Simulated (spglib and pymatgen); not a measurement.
**ErCo₃Ge₂: a form to analyse**

ErCo3Ge2: hexagonal, a = 5.2451 Å, b = 5.2451 Å, c = 3.6840 Å, α = 90.00°, β = 90.00°, γ = 120.00°.

Question: Give the spacings of the planes (102) and (0 -1 1) and the angle between them.

Answer: d(102) = 1.707 Å, d(0 -1 1) = 2.861 Å, angle between normals 53.0°; both lie in the zone [2 -1 -1].

Question: Give the spacings of the planes (113) and (-2 1 3) and the angle between them.

Answer: d(113) = 1.112 Å, d(-2 1 3) = 1.112 Å, angle between normals 43.1°; both lie in the zone [0 -3 1].

Question: Give the spacings of the planes (010) and (-1 2 -1) and the angle between them.

Answer: d(010) = 4.542 Å, d(-1 2 -1) = 2.136 Å, angle between normals 45.1°; both lie in the zone [-1 0 1].

The structure is the DFT-relaxed one (GGA, GGA+U or r2SCAN) of Materials Project entry mp-1225582. By spglib and pymatgen, symprec 0.01 Å.
